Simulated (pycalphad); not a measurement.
Source of the numbers: pycalphad with the COST 507 light-alloy database (1999); pressure 1 atm. The database dates from 1999; later assessments differ in places, in temperatures and in the compounds included. Phase fractions are per mole of atoms.

Give the equilibrium state of Cu-69.5Al (at.%) at 337 °C.

ALCU_THETA, fraction 0.923, with 67.0 Al at.%; FCC_A1, fraction 0.077, with 99.68 Al at.%.

Give the equilibrium state of Cu-69.5Al (at.%) at 577 °C.

ALCU_THETA, fraction 0.792, with 67.7 Al at.%; LIQUID, fraction 0.208, with 76.3 Al at.%.

Database names, with the compositions (at.%) that they take in these runs: ALCU_THETA: Al 67 Cu 32. FCC_A1 is fcc.
